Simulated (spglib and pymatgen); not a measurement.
Space group Cmc2₁ (No. 36); a = 3.3919 Å, b = 14.3623 Å, c = 7.7856 Å, α = 90.00°, β = 90.00°, γ = 90.00°

| atom | site | symmetry | x | y | z |
|---|---|---|---|---|---|
| Ta | 4a | m.. | 0.0000 | 0.7371 | 0.4893 |
| Ag | 4a | m.. | 0.0000 | 0.0030 | 0.7440 |
| S | 4a | m.. | 0.0000 | 0.3257 | 0.3094 |
| S | 4a | m.. | 0.0000 | 0.6746 | 0.1692 |
| S | 4a | m.. | 0.0000 | 0.1044 | 0.4891 |

Describe the stacking of atomic layers parallel to (110) and the surface mesh of an ideal cut.

Surface mesh 7.379 Å × 7.786 Å, angle 90.0°, area 57.45 Å². The stacking repeats (up to a lateral shift) every 3.301 Å. Layers (atoms within 0.1 Å grouped), per mesh:

```tsv
layer	height (Å)	atoms	gap to next (Å)
1	0.00	S2	0.21
2	0.21	Ta	0.52
3	0.73	S	0.34
4	1.08	Ag2	0.34
5	1.42	S	0.52
6	1.94	Ta	0.21
7	2.15	S2	1.15
```

Structure: Materials Project mp-561242, relaxed with DFT. By spglib and pymatgen, symprec 0.01 Å.
